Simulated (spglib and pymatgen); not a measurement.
```yaml
crystal:
  lattice:
    - [4.20512, 0.00000, 0.00000]
    - [-2.10256, 3.64174, 0.00000]
    - [0.00000, 0.00000, 2.67986]
  atoms:
    - { symbol: Li, position: [0.33333, 0.66667, 0.50000] }
    - { symbol: Li, position: [0.66667, 0.33333, 0.50000] }
    - { symbol: Pd, position: [0.00000, 0.00000, 0.00000] }
```

Task: Compute the reciprocal basis b1, b2, b3 (a_i·b_j = 2π δ_ij).

Result: rows in 1/Å:
```
1.4942  0.8627  0.0000
0.0000  1.7253  0.0000
0.0000  0.0000  2.3446
```

Zone volume 6.044 Å⁻³.

Task: Reduce the Γ-centred 12×12×16 Monkhorst–Pack mesh by symmetry and time reversal: how many points are left?

Result: 171 of 2304.

Task: Which high-symmetry points and path would a band plot use?

Result: This is not unique; one that fits is the path of Hinuma et al. (seekpath, lattice type hP2): Γ–M, M–K, K–Γ, Γ–A, A–L, L–H, H–A, L–M, H–K.

```csv
point,k1,k2,k3
Γ,0.0000,0.0000,0.0000
M,0.5000,0.0000,0.0000
K,0.3333,0.3333,0.0000
A,0.0000,0.0000,0.5000
L,0.5000,0.0000,0.5000
H,0.3333,0.3333,0.5000
```

Coordinates from mp-728 of the Materials Project (computed, not measured). Analysis: spglib and pymatgen, 0.01 Å.
